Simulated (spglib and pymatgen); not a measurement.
Li₂RhO₃ in C2/m

```cif
data_Li8O12Rh4
_chemical_formula_sum 'Li8 Rh4 O12'
_space_group_name_H-M_alt 'C2/m'
_space_group_IT_number 12
_space_group_name_Hall '-C 2y'
_cell_length_a 5.09092
_cell_length_b 8.67536
_cell_length_c 5.08355
_cell_angle_alpha 90.000
_cell_angle_beta 109.784
_cell_angle_gamma 90.000
loop_
_atom_site_label
_atom_site_type_symbol
_atom_site_symmetry_multiplicity
_atom_site_Wyckoff_symbol
_atom_site_fract_x
_atom_site_fract_y
_atom_site_fract_z
_atom_site_occupancy
Li1 Li 2 b 0.00000 0.50000 0.00000 1
Li2 Li 4 g 0.00000 0.16116 0.00000 1
Li3 Li 2 c 0.50000 0.50000 0.50000 1
Rh1 Rh 4 h 0.50000 0.16387 0.50000 1
O1 O 8 j 0.25014 0.32653 0.26744 1
O2 O 4 i 0.26128 0.00000 0.25452 1
```

Task: How many optical modes are there at Γ, of which symmetry, and which show in IR and Raman spectra?

Result: Point group 2/m, 12 atoms in the primitive cell, 36 modes. Γ = 7Ag + 8Bg + 8Au + 13Bu. Acoustic: Au + 2Bu. IR active: 7Au + 11Bu. Raman active: 7Ag + 8Bg. Silent: none. (Labels as in phonopy's character tables, standard setting.)

Structure: Materials Project mp-754870, relaxed with DFT. (spglib and pymatgen; tolerance 0.01 Å.)
